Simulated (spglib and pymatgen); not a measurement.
```
CELL_PARAMETERS angstrom
      4.99892     0.00000     0.00000
     -2.49946     4.32919     0.00000
      0.00000     0.00000    12.80229
ATOMIC_POSITIONS crystal
  Ho 0.00000 0.00000 0.50000
  Ho 0.00000 0.00000 0.26070
  Ho 0.00000 0.00000 0.73930
  Ho 0.00000 0.00000 0.00000
  Co 0.33333 0.66667 0.00000
  Co 0.66667 0.33333 0.00000
  Co 0.50000 0.00000 0.38370
  Co 0.50000 0.00000 0.61630
  Co 0.50000 0.50000 0.38370
  Co 0.50000 0.50000 0.61630
  Co 0.00000 0.50000 0.38370
  Co 0.00000 0.50000 0.61630
  Co 0.50000 0.00000 0.15390
  Co 0.50000 0.00000 0.84610
  Co 0.50000 0.50000 0.15390
  Co 0.50000 0.50000 0.84610
  Co 0.00000 0.50000 0.15390
  Co 0.00000 0.50000 0.84610
  B  0.33333 0.66667 0.26800
  B  0.66667 0.33333 0.73200
  B  0.66667 0.33333 0.26800
  B  0.33333 0.66667 0.73200
  B  0.33333 0.66667 0.50000
  B  0.66667 0.33333 0.50000
```

Question: Give it as an XYZ file.

Answer: 
```xyz
24
Lattice="4.9989 0.0000 0.0000 -2.4995 4.3292 0.0000 0.0000 0.0000 12.8023" Properties=species:S:1:pos:R:3 pbc="T T T"
Ho     0.0000     0.0000     6.4011
Ho     0.0000     0.0000     3.3376
Ho     0.0000     0.0000     9.4647
Ho     0.0000     0.0000     0.0000
Co     0.0000     2.8861     0.0000
Co     2.4995     1.4431     0.0000
Co     2.4995     0.0000     4.9122
Co     2.4995     0.0000     7.8901
Co     1.2497     2.1646     4.9122
Co     1.2497     2.1646     7.8901
Co    -1.2497     2.1646     4.9122
Co    -1.2497     2.1646     7.8901
Co     2.4995     0.0000     1.9703
Co     2.4995     0.0000    10.8320
Co     1.2497     2.1646     1.9703
Co     1.2497     2.1646    10.8320
Co    -1.2497     2.1646     1.9703
Co    -1.2497     2.1646    10.8320
B      0.0000     2.8861     3.4310
B      2.4995     1.4431     9.3713
B      2.4995     1.4431     3.4310
B      0.0000     2.8861     9.3713
B      0.0000     2.8861     6.4011
B      2.4995     1.4431     6.4011
```

Structure: Materials Project mp-976597, relaxed with DFT. Analysis: spglib and pymatgen, 0.01 Å.
